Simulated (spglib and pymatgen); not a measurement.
Space group P4₂/nmc, origin choice 1 (No. 137); a = 5.001 Å, b = 5.001 Å, c = 6.967 Å, α = 90.00°, β = 90.00°, γ = 90.00°

```json
[
 {"atom": "Er", "site": "2a", "symmetry": "-4m2", "x": "0.0000", "y": "0.0000", "z": "0.0000"},
 {"atom": "Co", "site": "8g", "symmetry": ".m.", "x": "0.0000", "y": "0.2464", "z": "0.3619"},
 {"atom": "B", "site": "8g", "symmetry": ".m.", "x": "0.3252", "y": "0.0000", "z": "0.3429"}
]
```

**Question.** Expand the sites to the full conventional cell.

**Answer.** 18 atoms, in fractional coordinates:

```json
[
 {"atom": "Er", "x": "0.0000", "y": "0.0000", "z": "0.0000"},
 {"atom": "Er", "x": "0.5000", "y": "0.5000", "z": "0.5000"},
 {"atom": "Co", "x": "0.0000", "y": "0.2464", "z": "0.3619"},
 {"atom": "Co", "x": "0.0000", "y": "0.7536", "z": "0.3619"},
 {"atom": "Co", "x": "0.2464", "y": "0.0000", "z": "0.6381"},
 {"atom": "Co", "x": "0.2536", "y": "0.5000", "z": "0.8619"},
 {"atom": "Co", "x": "0.5000", "y": "0.2536", "z": "0.1381"},
 {"atom": "Co", "x": "0.5000", "y": "0.7464", "z": "0.1381"},
 {"atom": "Co", "x": "0.7464", "y": "0.5000", "z": "0.8619"},
 {"atom": "Co", "x": "0.7536", "y": "0.0000", "z": "0.6381"},
 {"atom": "B", "x": "0.0000", "y": "0.3252", "z": "0.6571"},
 {"atom": "B", "x": "0.0000", "y": "0.6748", "z": "0.6571"},
 {"atom": "B", "x": "0.1748", "y": "0.5000", "z": "0.1571"},
 {"atom": "B", "x": "0.3252", "y": "0.0000", "z": "0.3429"},
 {"atom": "B", "x": "0.5000", "y": "0.1748", "z": "0.8429"},
 {"atom": "B", "x": "0.5000", "y": "0.8252", "z": "0.8429"},
 {"atom": "B", "x": "0.6748", "y": "0.0000", "z": "0.3429"},
 {"atom": "B", "x": "0.8252", "y": "0.5000", "z": "0.1571"}
]
```

Coordinates from mp-1189246 of the Materials Project (computed, not measured). Worked out with spglib and pymatgen to 0.01 Å.
